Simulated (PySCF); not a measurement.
Level of theory: PBE0-D3(BJ)/def2-TZVP // PBE0-D3(BJ)/def2-SVP run with PySCF. Gas-phase values, no solvent. One relaxed conformer stands for a flexible species; it need not be the lowest. Delta-SCF ions had no search for a lower state. 

Reference species (SMILES): `[Br][Ge]([Br])([Br])[Br]` (neutral, multiplicity 1).

```yaml
vertical ionisation energy (Delta-SCF): 10.56 eV
HOMO: -8.80 eV
```

Changed species: `[Br][Ge]([O]C)([Br])[O]C` (C–O–Ge–Br torsion -179°, Br–Ge–O–C torsion 63°) (2 of 4 Br replaced by OCH3; the reference has 0 of 4 Br replaced by OCH3).

Problem. Predict the effect on the vertical ionisation energy (Delta-SCF) and HOMO.

Solution. the vertical ionisation energy (Delta-SCF) decreases by 0.36 eV, to 10.20 eV; the HOMO rises by 0.31 eV, to -8.49 eV.
